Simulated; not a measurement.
Job for the program: R-wB97X-V/def2-TZVPP on CH2BNO2 (SMILES O=C=NBO), a point of a torsion scan.

Input for the program:
```yaml
crystal:
  periodic: [false, false, false]
  atoms:
    - {symbol: O, position_ang: [2.90183753, 0.13127426, -0.65842661]}
    - {symbol: C, position_ang: [1.80739436, -0.06682546, -0.34140322]}
    - {symbol: N, position_ang: [0.69485508, -0.32015984, -0.01989256]}
    - {symbol: B, position_ang: [-0.67472670, -0.36170192, 0.35206119]}
    - {symbol: O, position_ang: [-1.53320097, 0.59194041, 0.00571277]}
    - {symbol: H, position_ang: [-1.09143280, -1.35247591, 0.81196462]}
    - {symbol: H, position_ang: [-1.20969158, 1.48445624, -0.11808937]}
basis:
  gaussian:
    orbitals: def2-TZVPP
hamiltonian:
  xc: {name: wB97X-V}
scf: {lower_state_search: off}
```

The log:

```
WARN dft: RAYON_NUM_THREADS=1 ignored (pool sized by the plan → 1); use --threads N
Functional definition: wB97X-V
these checks for a lower state are left out or cut short: stability, starts, cluster_reference, orbital_swaps, neighbouring_geometries, increment
integrals: 0.10 GiB planned
924 factors; their error is unknown
integrals: 0.14 GiB planned
211 factors; integrals over basis functions are off by at most 1.1e-5 eV
mean field: 0.91 GiB planned
mean field evaluation 1: about -7326.4552 eV, gradient 6.2e1 eV
mean field evaluation 2: about -7326.5707 eV, gradient 6.3e1 eV
mean field evaluation 4: about -7332.5871 eV, gradient 2.5e0 eV
mean field evaluation 8: about -7332.6048 eV, gradient 8.5e-2 eV
mean field evaluation 16: about -7332.6182 eV, gradient 8.0e-5 eV
mean field -7332.61821641 eV, -269.4687492260 hartree, gradient 9.6e-6 eV, S^2 0.000000; 0 other end points of the search recorded, 0 dependent functions left out
reference -7332.61821463 eV, -269.4687491607 hartree; 18, 18 occupied and 165, 165 virtual orbitals, 924 factors
Total energy: -7332.61821463 eV, -269.4687491607 hartree
Checks for a lower state left out: stability, starts, cluster_reference, orbital_swaps, neighbouring_geometries, increment
```

The calculation finished and met its thresholds.

Cost: around 4 core-seconds (rough).
